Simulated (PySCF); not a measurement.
C3H2F3, SMILES FC(F)(F)C=[CH] (connectivity only; charge and spin as stated), charge +1, multiplicity 1.

Geometry optimised at B3LYP-D3(BJ)/def2-SVP. The multiplicity is an assumed one; no other spin state was optimised. The isomer is the one that the SMILES or the coordinates give; other isomers of the formula were not compared.

The numbers are results of PBE/def2-TZVP run with PySCF, not measurements.

The molecule is in vacuum.

Task: Estimate the frontier levels, gap, dipole moment and polarisability. (Estimate from the structure and the level; the computed values follow.)

Result: 
```json
{
 "highest_occupied_level": "-15.08 eV",
 "lowest_empty_level": "-12.04 eV",
 "orbital_gap": "3.03 eV",
 "dipole_moment_about_the_centre_of_nuclear_charge": "1.439 e·Å",
 "mean_static_polarisability": "36.4 bohr³ (5.39 Å³)",
 "polarisability_principal_values": "26.8, 30.4, 51.9 bohr³"
}
```
